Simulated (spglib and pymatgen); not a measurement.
A powder of GaSiNi$_{6}$ is tetragonal.

Simulated powder pattern, Cu Kα1, λ = 1.54056 Å (kinematic, ideal powder, no thermal factors, no anomalous dispersion; the 18 strongest lines at most, above 1 %, up to 2θ = 90°):

| 2θ (°) | I/Imax (%) |
|---|---|
| 12.65 | 1.9 |
| 28.47 | 2.8 |
| 38.53 | 2.2 |
| 38.60 | 1.2 |
| 44.81 | 100 |
| 52.18 | 31 |
| 52.29 | 15 |
| 76.91 | 9.0 |
| 77.01 | 18 |

Question: What lattice and cell parameters give these lines?

Answer: Centring P, a = b = 3.5031 Å, c = 6.9919 Å, α = β = γ = 90.00°. Lines: 12.65° (001), 28.47° (101), 38.53° (111), 38.60° (003), 44.81° (112), 52.18° (200), 52.29° (004), 76.91° (220), 77.01° (204). The structure behind the pattern has space group P4/mmm (No. 123); the lines alone need not fix it.

Coordinates from mp-1224834 of the Materials Project (computed, not measured). Worked out with spglib and pymatgen to 0.01 Å.
